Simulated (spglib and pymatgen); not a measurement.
A powder of Ba(CdAs)2 is trigonal.

Simulated powder pattern, Cu Kα, λ = 1.54184 Å (kinematic, ideal powder, no thermal factors, no anomalous dispersion; the 18 strongest lines at most, above 1 %, up to 2θ = 90°):

| 2θ (°) | I/Imax (%) |
|---|---|
| 25.31 | 100 |
| 32.35 | 85 |
| 34.70 | 19 |
| 39.52 | 85 |
| 41.76 | 37 |
| 47.51 | 18 |
| 51.96 | 22 |
| 52.58 | 8.5 |
| 53.59 | 31 |
| 58.84 | 13 |
| 63.46 | 15 |
| 64.54 | 13 |
| 67.20 | 20 |
| 71.69 | 14 |
| 73.22 | 13 |
| 77.73 | 8.8 |
| 82.16 | 9.0 |
| 85.09 | 9.1 |

**Question.** Assign Miller indices and find the cell.

**Answer.** Centring P, a = b = 4.560 Å, c = 7.756 Å, α = β = 90.00°, γ = 120.00°. Lines: 25.31° (1 0 -1 1)+(0 1 -1 1), 32.35° (0 1 -1 2)+(1 0 -1 2), 34.70° (0003), 39.52° (1 1 -2 0), 41.76° (1 0 -1 3)+(0 1 -1 3), 47.51° (0 2 -2 1)+(2 0 -2 1), 51.96° (2 0 -2 2)+(0 2 -2 2), 52.58° (0 1 -1 4)+(1 0 -1 4), 53.59° (1 1 -2 3), 58.84° (0 2 -2 3)+(2 0 -2 3), 63.46° (2 1 -3 1)+(1 2 -3 1), 64.54° (0 1 -1 5)+(1 0 -1 5), 67.20° (1 2 -3 2)+(2 1 -3 2), 71.69° (3 0 -3 0), 73.22° (2 1 -3 3)+(1 2 -3 3), 77.73° (1 0 -1 6)+(0 1 -1 6), 82.16° (3 0 -3 3)+(0 3 -3 3), 85.09° (2 2 -4 0). The structure behind the pattern has space group P-3m1 (No. 164); the lines alone need not fix it.

Coordinates from mp-8281 of the Materials Project (computed, not measured). Analysis: spglib and pymatgen, 0.01 Å.
